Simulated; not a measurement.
# Se on Ir(111): change of the work function, part 2 of 3

Aim: the work function of Ir(111) at several coverages of Se (fcc site), and the dipole that each adsorbate carries.

Plane-wave DFT, PBE, built-in PAW.

So far, work function, upper face (eV): step 2 (the clean slab) 5.49.

**3. The covered slab, k-mesh 6×6×1, coverage 0.25 ML**

System of this step: Se/Ir(111). The cell holds 17 atoms: 16 Ir and 1 Se. Cell: a = 5.431 Å, b = 5.431 Å, c = 26.819 Å, α = 90.0°, β = 90.0°, γ = 60.0°. Vacuum lies along c.

The clean slab as it ended is repeated in the plane and the adsorbate is set on one face; the cell's size fixes the coverage, and the k-mesh shrinks with it to keep the sampling density about even. Adsorbate and upper layers relax, since the dipole depends on the height.

File input.yaml:

```yaml
crystal:
  lattice:
    - [5.4305800796, 0.0, 0.0]
    - [2.7152900398, 4.7030203062, 0.0]
    - [0.0, 0.0, 26.8191686175]
  atoms:
    - { symbol: Ir, position: [0.0, 0.0, 0.3355808723] }
    - { symbol: Ir, position: [0.1666666667, 0.1666666667, 0.4182465606] }
    - { symbol: Ir, position: [0.3333333333, 0.3333333333, 0.5008160158] }
    - { symbol: Ir, position: [0.0, 0.0, 0.5829890967] }
    - { symbol: Ir, position: [0.0, 0.5, 0.3355808723] }
    - { symbol: Ir, position: [0.1666666667, 0.6666666667, 0.4182465606] }
    - { symbol: Ir, position: [0.3333333333, 0.8333333333, 0.5008160158] }
    - { symbol: Ir, position: [0.0, 0.5, 0.5829890967] }
    - { symbol: Ir, position: [0.5, 0.0, 0.3355808723] }
    - { symbol: Ir, position: [0.6666666667, 0.1666666667, 0.4182465606] }
    - { symbol: Ir, position: [0.8333333333, 0.3333333333, 0.5008160158] }
    - { symbol: Ir, position: [0.5, 0.0, 0.5829890967] }
    - { symbol: Ir, position: [0.5, 0.5, 0.3355808723] }
    - { symbol: Ir, position: [0.6666666667, 0.6666666667, 0.4182465606] }
    - { symbol: Ir, position: [0.8333333333, 0.8333333333, 0.5008160158] }
    - { symbol: Ir, position: [0.5, 0.5, 0.5829890967] }
    - { symbol: Se, position: [0.1666666667, 0.1666666667, 0.6644191277] }
kpoints:
  mp_grid: { grid: [6, 6, 1] }
hamiltonian:
  xc: pbe
scf:
  occupations: { method: fermi_dirac, width: 0.1 }
  convergence: { dr2_threshold: 1.0e-08 }
efield:
  axis: 3
  dipole_correction: true
  ramp_position: 0.97
  ramp_width: 0.06
relax:
  f_tol: 0.02
  max_steps: 60
  constraints: [{ sites: [0, 1, 4, 5, 8, 9, 12, 13] }]
output:
  dos: { projected: true, e_range: [-8, 4] }
  write_potential: true
  write_density: true
  volumetric_format: npy
  elf: true
```

The run is started by

```console
$ dft run input.yaml --threads 4 --pin off --max-ram 6144MiB --backend cpu --events-out ev --progress --plain --runs-dir out
```

Numbers of over 12 decimals in the logs are rounded to 6 here.

Log:

```text
[...]
Crystal: 17 atoms, lattice volume = 684.965 Å³
Basis set: ecut = 420 eV, 13331 PW (Γ), exchange–correlation on 80×80×360 points (8 copies of the dense FFT grid, shifted against one another)
Bands: 173, of which v1, the nominal top of the filled ones, is band 144 counted from 1 (143 counted from 0)
Symmetry: 6 space group operations
[...]
k-points: 7 of 36 (time reversal used)
[...]
SCF iter   1: F=—  HF=-196428.845169 eV  |F-HF|=—  |Δ(HF+E_count)|=         —  Δρ=9.03e-3  dr2=7.13e0  ethr=1.77e-3  p=0.146 e·Å  D=3.85e-2 V/Å  ΔV_dip=-1.03 eV  dr2_dipole=2.10e0  V_vac-E_F(+/−)=4.24/5.27 eV  ⟨swp⟩=7.7  Hψ=5113  notcnv=0  defer=23
[...]
SCF iter  10: F=-196428.700887 eV  HF=-196428.700887 eV  |F-HF|=3.77e-8  |Δ(HF+E_count)|=   1.49e-7  Δρ=7.26e-7  dr2=5.27e-9  ethr=3.47e-12  p=0.089 e·Å  D=2.36e-2 V/Å  ΔV_dip=-0.63 eV  dr2_dipole=4.01e-11  V_vac-E_F(+/−)=4.88/5.52 eV  ⟨swp⟩=17.1  Hψ=9394  notcnv=0
SCF 1 converged in 10 iterations: F = -196428.700887 eV  dr2 = 5.27e-9
[...]
relax step   1: F+E_penalty+E_count = -196428.70088662 eV  Δ(F+E_penalty+E_count) = +0.000e0 eV  max|allowed force component| = 2.720e0 eV/Å  Δτ_max = 0.0000 Å  (10 SCF iters, accepted)
[...]
SCF iter   1: F=—  HF=-196429.201670 eV  |F-HF|=—  |Δ(HF+E_count)|=         —  Δρ=4.86e-3  dr2=3.79e-1  ethr=1.04e-4  p=0.089 e·Å  D=2.36e-2 V/Å  ΔV_dip=-0.63 eV  dr2_dipole=3.88e-3  V_vac-E_F(+/−)=4.89/5.52 eV  ⟨swp⟩=2.0  Hψ=4373  notcnv=0  defer=37
[...]
eigensolver tolerance schedule calibrated: the retry pair's looser diagonalisation under-reported the residual by θ = 0.21 (0.14/decade); ethr = c·dr2/N_el runs at the constant in force after the calibration composes with the one it found (an armed cap, an earlier calibration), c = 5.1e-2
[...]
SCF iter   2: F=—  HF=-196429.178545 eV  |F-HF|=—  |Δ(HF+E_count)|=   2.31e-2  Δρ=2.05e-3  dr2=4.47e-2  ethr=6.77e-5  p=0.128 e·Å  D=3.38e-2 V/Å  ΔV_dip=-0.91 eV  dr2_dipole=7.82e-4  V_vac-E_F(+/−)=4.61/5.51 eV  ⟨swp⟩=2.4  Hψ=2007  notcnv=0  defer=37
[...]
SCF iter  10: F=-196429.167160 eV  HF=-196429.167160 eV  |F-HF|=1.71e-8  |Δ(HF+E_count)|=   8.46e-8  Δρ=4.04e-7  dr2=2.48e-9  ethr=1.79e-12  p=0.119 e·Å  D=3.16e-2 V/Å  ΔV_dip=-0.85 eV  dr2_dipole=1.33e-12  V_vac-E_F(+/−)=4.67/5.51 eV  ⟨swp⟩=15.4  Hψ=8764  notcnv=0
SCF 2 converged in 10 iterations: F = -196429.167160 eV  dr2 = 2.48e-9
[...]
relax step   2: F+E_penalty+E_count = -196429.16716006 eV  Δ(F+E_penalty+E_count) = -4.663e-1 eV  max|allowed force component| = 6.534e-1 eV/Å  Δτ_max = 0.1996 Å  (10 SCF iters, accepted)
SCF iter   1: F=—  HF=-196429.202977 eV  |F-HF|=—  |Δ(HF+E_count)|=         —  Δρ=2.39e-3  dr2=4.23e-2  ethr=3.51e-4  p=0.119 e·Å  D=3.16e-2 V/Å  ΔV_dip=-0.85 eV  dr2_dipole=6.83e-3  V_vac-E_F(+/−)=4.67/5.51 eV  ⟨swp⟩=4.3  Hψ=2474  notcnv=0  defer=36
[...]
SCF iter   9: F=-196429.196688 eV  HF=-196429.196688 eV  |F-HF|=1.34e-8  |Δ(HF+E_count)|=   6.58e-8  Δρ=4.80e-7  dr2=3.36e-9  ethr=3.47e-12  p=0.124 e·Å  D=3.28e-2 V/Å  ΔV_dip=-0.88 eV  dr2_dipole=2.96e-10  V_vac-E_F(+/−)=4.63/5.51 eV  ⟨swp⟩=15.3  Hψ=9029  notcnv=0
SCF 3 converged in 9 iterations: F = -196429.196688 eV  dr2 = 3.36e-9
relax step   3: F+E_penalty+E_count = -196429.19668846 eV  Δ(F+E_penalty+E_count) = -2.953e-2 eV  max|allowed force component| = 1.637e-1 eV/Å  Δτ_max = 0.0956 Å  (9 SCF iters, accepted)
[...]
relax step   4: F+E_penalty+E_count = -196429.20008054 eV  Δ(F+E_penalty+E_count) = -3.392e-3 eV  max|allowed force component| = 2.981e-2 eV/Å  Δτ_max = 0.0236 Å  (8 SCF iters, accepted)
SCF iter   1: F=—  HF=-196429.199651 eV  |F-HF|=—  |Δ(HF+E_count)|=         —  Δρ=2.29e-4  dr2=1.58e-3  ethr=2.26e-6  p=0.124 e·Å  D=3.28e-2 V/Å  ΔV_dip=-0.88 eV  dr2_dipole=4.97e-4  V_vac-E_F(+/−)=4.63/5.51 eV  ⟨swp⟩=2.3  Hψ=2034  notcnv=0  defer=2
[...]
SCF iter   7: F=-196429.200285 eV  HF=-196429.200285 eV  |F-HF|=1.23e-8  |Δ(HF+E_count)|=   4.73e-8  Δρ=3.20e-7  dr2=1.04e-9  ethr=3.47e-12  p=0.124 e·Å  D=3.27e-2 V/Å  ΔV_dip=-0.88 eV  dr2_dipole=9.22e-12  V_vac-E_F(+/−)=4.63/5.51 eV  ⟨swp⟩=12.6  Hψ=8712  notcnv=0
SCF 5 converged in 7 iterations: F = -196429.200285 eV  dr2 = 1.04e-9
relax step   5: F+E_penalty+E_count = -196429.20028453 eV  Δ(F+E_penalty+E_count) = -2.040e-4 eV  max|allowed force component| = 6.470e-3 eV/Å  Δτ_max = 0.0040 Å  (7 SCF iters, accepted)
NSCF: frozen V_eff on 7 k-points
[...]
SCF converged after 7 iterations
Free energy (F): -196429.200285 eV
[...]
Internal energy: -196428.616097 eV  (E = F + TS)
E sigma→0 (E₀):  -196428.908191 eV
Entropy (-TS):   -0.584188 eV (-34.364 meV/atom)
Fermi energy:    5.589255 eV
Dipole field:    D = 0.032748 V/Å  (p = 0.123964 e·Å, saw-weighted, corrected)
Work function:   Φ+ = 4.6284 eV   Φ− = 5.5067 eV
[...]
--- Forces (eV/Å), atoms counted from 1 ---
  atom   1  Ir    -0.00879129    -0.00507566     0.12132075
  atom   2  Ir    -0.00000000    -0.00000000     0.06366665
  atom   3  Ir     0.00066079     0.00038151    -0.00133768
  atom   4  Ir    -0.00560280    -0.00323478    -0.00066476
  atom   5  Ir     0.00000000     0.01015131     0.12132075
  atom   6  Ir     0.05382213    -0.03107422    -0.23292072
  atom   7  Ir     0.00000000    -0.00076302    -0.00133768
  atom   8  Ir    -0.00000000     0.00646955    -0.00066476
  atom   9  Ir     0.00879129    -0.00507566     0.12132075
  atom  10  Ir    -0.00000000     0.06214844    -0.23292072
  atom  11  Ir    -0.00066079     0.00038151    -0.00133768
  atom  12  Ir     0.00560280    -0.00323478    -0.00066476
  atom  13  Ir     0.00000000    -0.00000000     0.27205901
  atom  14  Ir    -0.05382213    -0.03107422    -0.23292072
  atom  15  Ir     0.00000000    -0.00000000     0.00223306
  atom  16  Ir    -0.00000000     0.00000000     0.00326198
  atom  17  Se    -0.00000000     0.00000000    -0.00040703
  max |Σ_I F_I| component: 6.45e-6 eV/Å
--- Band table (eV; the first three rows and the last of 7) ---
  k-point 0: bands = [... 140 lower, 6.1482, 6.2272, 6.2272, 6.3131, 6.3131, 6.5709, 6.5992, 6.5992, ... 25 higher]
  k-point 1: bands = [... 140 lower, 5.8689, 5.9425, 6.0341, 6.0843, 6.1104, 6.1840, 6.2118, 6.3082, ... 25 higher]
  k-point 2: bands = [... 140 lower, 5.0473, 5.1990, 5.2869, 5.3348, 5.5291, 5.6234, 5.6626, 5.7440, ... 25 higher]
  k-point 6: bands = [... 140 lower, 5.1415, 5.2496, 5.3033, 5.3080, 5.4614, 5.6034, 5.6251, 5.7291, ... 25 higher]
--- Relaxed structure (5 steps of the walk, 5 accepted, 0 SCFs on fresh bases) ---
  F+E_penalty+E_count = -196429.20028453 eV   max|allowed force component| = 6.470e-3 eV/Å
  atoms:
    - { symbol: Ir, position: [-1.795949010449182e-17, -1.7959490104491818e-17, 0.3355808723] }
    - { symbol: Ir, position: [0.166667, 0.166667, 0.4182465606] }
    - { symbol: Ir, position: [0.333181, 0.333181, 0.501217] }
    - { symbol: Ir, position: [-0.00305314, -0.00305314, 0.584608] }
    - { symbol: Ir, position: [2.7755575615628914e-17, 0.500000, 0.3355808723] }
    - { symbol: Ir, position: [0.166667, 0.666667, 0.4182465606] }
    - { symbol: Ir, position: [0.333181, 0.833639, 0.501217] }
    - { symbol: Ir, position: [-0.00305314, 0.506106, 0.584608] }
    - { symbol: Ir, position: [0.500000, -1.7959490104491818e-17, 0.3355808723] }
    - { symbol: Ir, position: [0.666667, 0.166667, 0.4182465606] }
    - { symbol: Ir, position: [0.833639, 0.333181, 0.501217] }
    - { symbol: Ir, position: [0.506106, -0.00305314, 0.584608] }
    - { symbol: Ir, position: [0.5, 0.500000, 0.3355808723] }
    - { symbol: Ir, position: [0.666667, 0.666667, 0.4182465606] }
    - { symbol: Ir, position: [0.833333, 0.833333, 0.501199] }
    - { symbol: Ir, position: [0.5, 0.500000, 0.582881] }
    - { symbol: Se, position: [0.166667, 0.166667, 0.654247] }
```

Run time: 1.7 min. Hardware: 4 threads of Intel Xeon Platinum 8375C at 2.90GHz (Ice Lake), shared host; peak memory 2.9 GiB.

The steps of the relaxation:

| step | energy less that of the first step (eV) | largest force component (eV/Å) |
| --- | --- | --- |
| 1 | 0.0000 | 2.7200 |
| 2 | -0.4663 | 0.6534 |
| 3 | -0.4958 | 0.1637 |
| 4 | -0.4992 | 0.0298 |
| 5 | -0.4994 | 0.0065 |

The run keeps the 6 symmetry operations that it works with, so distortions that break them were not tested.

The atoms that moved most (Å):

| atom | dx | dy | dz | length |
| --- | --- | --- | --- | --- |
| Se17 | 0.000 | 0.000 | -0.273 | 0.273 |
| Ir4 | -0.025 | -0.014 | 0.043 | 0.052 |
| Ir12 | 0.025 | -0.014 | 0.043 | 0.052 |
| Ir8 | 0.000 | 0.029 | 0.043 | 0.052 |
| Ir11 | 0.001 | -0.001 | 0.011 | 0.011 |
| Ir7 | 0.000 | 0.001 | 0.011 | 0.011 |
| Ir3 | -0.001 | -0.001 | 0.011 | 0.011 |
| Ir15 | 0.000 | 0.000 | 0.010 | 0.010 |

Final coordinates:

```xyz
17
Lattice="5.4306 0.0000 0.0000 2.7153 4.7030 0.0000 0.0000 0.0000 26.8192" Properties=species:S:1:pos:R:3
Ir    0.0000    0.0000    9.0000
Ir    1.3576    0.7838   11.2170
Ir    2.7140    1.5670   13.4422
Ir   -0.0249   -0.0144   15.6787
Ir    1.3576    2.3515    9.0000
Ir    2.7153    3.1353   11.2170
Ir    4.0729    3.9206   13.4422
Ir    1.3576    2.3802   15.6787
Ir    2.7153    0.0000    9.0000
Ir    4.0729    0.7838   11.2170
Ir    5.4318    1.5670   13.4422
Ir    2.7402   -0.0144   15.6787
Ir    4.0729    2.3515    9.0000
Ir    5.4306    3.1353   11.2170
Ir    6.7882    3.9192   13.4417
Ir    4.0729    2.3515   15.6324
Se    1.3576    0.7838   17.5464
```

This step gave:

```yaml
energy_at_zero_smearing: -196428.9082 eV
work_function_upper_face: 4.628 eV
work_function_lower_face: 5.507 eV
dipole_along_the_normal: 0.1240 e·Å
step_between_the_vacuum_levels: -0.8783 eV
```

Running mean over 2.217 Å of the planar mean; the ramp of the sawtooth is left out. Table of electron's electrostatic potential energy less the Fermi level by z:

| z (Å) | electron's electrostatic potential energy less the Fermi level (eV) |
| --- | --- |
| 3.5 | 5.51 |
| 4.0 | 5.51 |
| 4.5 | 5.51 |
| 5.0 | 5.50 |
| 5.5 | 5.49 |
| 6.0 | 5.43 |
| 6.5 | 5.20 |
| 7.0 | 4.30 |
| 7.5 | 0.791 |
| 8.0 | -5.49 |
| 8.5 | -10.8 |
| 9.0 | -12.7 |
| 9.5 | -13.1 |
| 10.0 | -13.3 |
| 10.5 | -13.4 |
| 11.0 | -13.5 |
| 11.5 | -13.5 |
| 12.0 | -13.5 |
| 12.5 | -13.4 |
| 13.0 | -13.5 |
| 13.5 | -13.5 |
| 14.0 | -13.4 |
| 14.5 | -13.3 |
| 15.0 | -13.3 |
| 15.5 | -13.2 |
| 16.0 | -12.6 |
| 16.5 | -9.18 |
| 17.0 | -3.55 |
| 17.5 | 0.590 |
| 18.0 | 2.16 |
| 18.5 | 3.05 |
| 19.0 | 3.81 |
| 19.5 | 4.40 |
| 20.0 | 4.58 |
| 20.5 | 4.62 |
| 21.0 | 4.63 |
| 21.5 | 4.63 |
| 22.0 | 4.63 |
| 22.5 | 4.63 |
| 23.0 | 4.63 |
| 23.5 | 4.63 |

The density of states has structure finer than the step of the table below, so its rows give means over 0.5 eV, whole bins alone (the curve runs from -8 to 1.98 eV). Peaks (eV: height): -5.44: 36.1, -4.12: 36.9, -3.94: 58.8, -3.37: 39.5, -3.19: 42.3, -3.04: 39.6, -2.95: 53.0.

Table of density of states by energy, zero at the Fermi level; means over each step:

| energy (eV) | density of states (states/eV a cell) |
| --- | --- |
| -7.5 | 9.08 |
| -7.0 | 13.3 |
| -6.5 | 19.7 |
| -6.0 | 17.0 |
| -5.5 | 16.7 |
| -5.0 | 16.5 |
| -4.5 | 17.2 |
| -4.0 | 23.9 |
| -3.5 | 26.9 |
| -3.0 | 27.4 |
| -2.5 | 15.8 |
| -2.0 | 19.2 |
| -1.5 | 15.2 |
| -1.0 | 20.1 |
| -0.5 | 19.2 |
| 0.0 | 17.4 |
| 0.5 | 20.8 |
| 1.0 | 18.9 |
| 1.5 | 9.95 |

Projected DOS per atom over height of the atomic layer and energy from the Fermi level. Layers: Ir4 Ir4 Ir4 Ir4 Se from below.

Ten even steps from '0' (0.12 states/eV) to '9' (2.18 states/eV), each cell a mean:
```
10001
22342
46642
66540
53341
64351
64350
53451
64452
53352
74342
96682
66662
45555
34545
34342
34342
35420
36641
15520
14410
01100
```
Columns: height of the atomic layer (Å) from 9 to 17.5 (not evenly spaced); rows upwards: energy from the Fermi level (eV) from -7.96 to 1.95.

Electrostatic potential energy in the ca plane at fractional y = 0.167, with atoms of Ir and Se within 0.2 Å of it. With pseudopotentials it is smooth inside the atoms' cores, unlike the true potential.

Ten even steps from '0' (-44 eV) to '9' (11 eV), each cell a mean:
```
43478888889853368864368888999999999999999999
53478887888853368864468999999999999999999999
76788742368876688886689999999999999999999999
88888400027888899998899999999999999999999999
99997200016899999999999999999999999999999999
88888400027888889988889999999999999999999999
65688753468876678876679999999999999999999999
43478888889853368863368999999999999999999999
53478887888853368864468888899999999999999999
76788742368876688887778655689999999999999999
88888400027888899998887567569999999999999999
99997200016899999999886577658999999999999999
88888400027888889988887566569999999999999999
65688753468876678876678755689999999999999999
```
Columns run along c (16.0 Å, from fractional 0.32 to 0.92 of the cell; values clipped at the 3rd and 97th percentile), rows up along a (5.4 Å). Atoms in or near the plane, at fractional coordinates: Ir at (0.42, 0.17), Ir at (0.42, 0.67), Se at (0.65, 0.17).

Valence density in the ca plane at fractional y = 0.167, with atoms of Ir and Se within 0.2 Å of it. It is the smooth field of the valence electrons, not physical close to the nuclei.

Ten steps, logarithmic in the rise over the least value, from '0' (0 e/Å³) to '9' (31 e/Å³), each cell a mean:
```
34321112111234321223431111100000000000000000
34321112211234321223321100000000000000000000
22211244431122221122221000000000000000000000
11112367642111111111110000000000000000000000
11112467752111111111110000000000000000000000
11111366642111111111111000000000000000000000
23221234321122221123321000000000000000000000
34321112111234321234431100000000000000000000
34321112211234321123321111100000000000000000
22211244431122221112222233210000000000000000
11112367642111111111112478521000000000000000
11112467752111110011112599731000000000000000
11111366642111111111112367521000000000000000
23221234321123221122222223210000000000000000
```
Columns run along c (16.0 Å, from fractional 0.32 to 0.92 of the cell), rows up along a (5.4 Å). Atoms in or near the plane, at fractional coordinates: Ir at (0.42, 0.17), Ir at (0.42, 0.67), Se at (0.65, 0.17).

ELF in the ca plane at fractional y = 0.167, with atoms of Ir and Se within 0.2 Å of it. It is the smooth field of the valence electrons, not physical close to the nuclei.

Ten even steps from '0' (0.00) to '9' (0.87), each cell a mean:
```
45433333333345433334533567776310000000000000
45433333333345433334443333432100000000000000
33333345533333333333333211000000000000000000
33333477753333322223333210000000000000000000
33333574663333321123443210000000000000000000
33333477753333322223333210000000000000000000
33333345433333333333333211110000000000000000
45433333333345433334543344443100000000000000
45433333333345433334433578876420000000000000
33333345533333332333335788998631000000000000
33333477753333322223336755899852000000000000
33333574663333321123336622799852000000000000
33333477753333322223336766899742000000000000
33333345433333333333334788998631000000000000
```
Columns run along c (16.0 Å, from fractional 0.32 to 0.92 of the cell), rows up along a (5.4 Å). Atoms in or near the plane, at fractional coordinates: Ir at (0.42, 0.17), Ir at (0.42, 0.67), Se at (0.65, 0.17).

The relaxation took 5 steps and lowered the energy by 0.50 eV; the largest force on the free atoms ends at 0.0065 eV/Å.

By hand: a sheet of dipoles makes a step −p/(ε₀A) in the electron's potential. With e/ε₀ = 180.95 V·Å, p = 0.1240 e·Å and A = 25.54 Å², that is −180.95 × (0.1240) / 25.54 = -0.878 eV, and the two vacuum levels of the run differ by -0.878 eV.

The covered face has 4.63 eV, -0.86 eV against the clean one; the bare back face has moved by +0.01 eV, a measure of how thin the slab is.

(Continued in part 3 of 3.)

[Logs are printed without paths, hosts, clocks, repeated set-up lines and the standing remarks that a program may print on its own settings, such as how far it seeks lower states.]

[Hosts, paths, dates, database ids (printed as entryN), source tags and the programs' standing remarks are cut or masked in the printed files.]

[Maps of the electrostatic potential energy from the program leave out the sawtooth potential of an applied field or a dipole correction, so their vacuum need not be flat; planar profiles and work functions include it.]

[The density of states shown here was stored with 400 of the rows of the run's finer table, so its peaks can read low, often by over a quarter, or be missed, and its means over a window can be off by a tenth or more.]
